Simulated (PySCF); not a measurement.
Gas-phase reaction: 2 B3N3Cl3H3 + 6 H ⇌ 3 BCl2NH2 + 3 HBNH

Method: PySCF energies (xtb for GFN2) plus ideal-gas RRHO corrections (1 bar). † marks an energy on the PBE0/def2-TZVP geometry and frequencies; other levels use their own. MP2 freezes the core. 6-31G* has spherical d functions here. Open shells (unrestricted): H (multiplicity 2); the rest are closed-shell singlets. GFN2 has no spin-polarisation term. BCl2NH2, HBNH: computed as isolated molecules; such fragments, hydroxides, amides, oligomers or adducts are transient or little studied in the gas. MP2 isn't extrapolated to the basis-set limit.

| level | ΔH°(298 K), kJ |
|---|---|
| BLYP/def2-TZVP† | ? |
| GFN2-xTB | -807 |
| HF/6-31G* | -7 |
| M06-2X/def2-TZVP† | -340 |
| MP2/def2-TZVPP† | -309 |
| PBE/def2-TZVP† | -368 |
| r2SCAN/def2-TZVP† | ? |
| LDA/def2-TZVP† | ? |
| ωB97X-V/def2-TZVP† | ? |

Problem. What belongs in the gaps?

Solution. 
- BLYP/def2-TZVP†, ΔH°(298 K), kJ: -516
- r2SCAN/def2-TZVP†, ΔH°(298 K), kJ: -342
- LDA/def2-TZVP†, ΔH°(298 K), kJ: -338
- ωB97X-V/def2-TZVP†, ΔH°(298 K), kJ: -346
